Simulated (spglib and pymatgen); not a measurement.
Input:

```
CELL_PARAMETERS angstrom
      9.64904     0.00000     0.00000
      0.00000    12.50327     0.00000
      0.00000     0.00000     3.10744
ATOMIC_POSITIONS crystal
  V  0.24480 0.38700 0.00000
  V  0.75520 0.61300 0.00000
  V  0.74480 0.11300 0.00000
  V  0.25520 0.88700 0.00000
  Fe 0.00000 0.50000 0.50000
  Fe 0.50000 0.00000 0.50000
  Fe 0.00130 0.22440 0.50000
  Fe 0.99870 0.77560 0.50000
  Fe 0.50130 0.27560 0.50000
  Fe 0.49870 0.72440 0.50000
  Fe 0.00000 0.00000 0.00000
  Fe 0.50000 0.50000 0.00000
  B  0.26950 0.13850 0.00000
  B  0.73050 0.86150 0.00000
  B  0.76950 0.36150 0.00000
  B  0.23050 0.63850 0.00000
  O  0.11300 0.36010 0.50000
  O  0.88700 0.63990 0.50000
  O  0.61300 0.13990 0.50000
  O  0.38700 0.86010 0.50000
  O  0.12550 0.13900 0.00000
  O  0.87450 0.86100 0.00000
  O  0.62550 0.36100 0.00000
  O  0.37450 0.63900 0.00000
  O  0.38350 0.41700 0.50000
  O  0.61650 0.58300 0.50000
  O  0.88350 0.08300 0.50000
  O  0.11650 0.91700 0.50000
  O  0.34170 0.23510 0.00000
  O  0.65830 0.76490 0.00000
  O  0.84170 0.26490 0.00000
  O  0.15830 0.73510 0.00000
  O  0.34360 0.04300 0.00000
  O  0.65640 0.95700 0.00000
  O  0.84360 0.45700 0.00000
  O  0.15640 0.54300 0.00000
```

Task: Reduce this cell to its standard setting and name the space group.

Result: Orthorhombic, point group mmm, Pearson symbol oP36; the primitive cell holds 36 atoms. Sites, in one of the equivalent choices of origin:

Space group Pbam (No. 55); a = 9.6490 Å, b = 12.5033 Å, c = 3.1074 Å, α = β = γ = 90.00°

```
atom  site  symmetry       x       y       z
----  ----  --------  ------  ------  ------
V       4g       ..m  0.2448  0.3870  0.0000
Fe      2d     ..2/m  0.0000  0.5000  0.5000
Fe      4h       ..m  0.0013  0.2244  0.5000
Fe      2a     ..2/m  0.0000  0.0000  0.0000
B       4g       ..m  0.2695  0.1385  0.0000
O       4h       ..m  0.1130  0.3601  0.5000
O       4g       ..m  0.1255  0.1390  0.0000
O       4h       ..m  0.3835  0.4170  0.5000
O       4g       ..m  0.3417  0.2351  0.0000
O       4g       ..m  0.3436  0.0430  0.0000
```

Structure: Materials Project mp-1207977, relaxed with DFT. Worked out with spglib and pymatgen to 0.01 Å.
